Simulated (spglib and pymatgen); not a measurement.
Na(TeMo)$_{3}$ in P6₃/m

Space group P6₃/m (No. 176); a = b = 9.400 Å, c = 4.597 Å, α = β = 90.00°, γ = 120.00°

```csv
atom,site,symmetry,x,y,z
Na,2c,-6..,0.3333,0.6667,0.2500
Te,6h,m..,0.3821,0.0853,0.2500
Mo,6h,m..,0.1376,0.1788,0.2500
```

Q: Can this crystal be polar, piezoelectric or chiral, and how many independent tensor components has it?

A: 
| Item | Result |
|---|---|
| Point group | 6/m |
| Centre of inversion | yes |
| Chiral (Sohncke) group | no |
| Spontaneous polarisation | forbidden |
| Dielectric tensor | 2 independent; non-zero ε11, ε22, ε33 |
| Piezoelectric tensor | all zero |
| Elastic tensor | 5 independent; non-zero C11, C12, C13, C22, C23, C33, C44, C55, C66 |

(Cartesian frame: a along x, b in the xy plane; Voigt indices.)

Coordinates from mp-976892 of the Materials Project (computed, not measured). By spglib and pymatgen, symprec 0.01 Å.
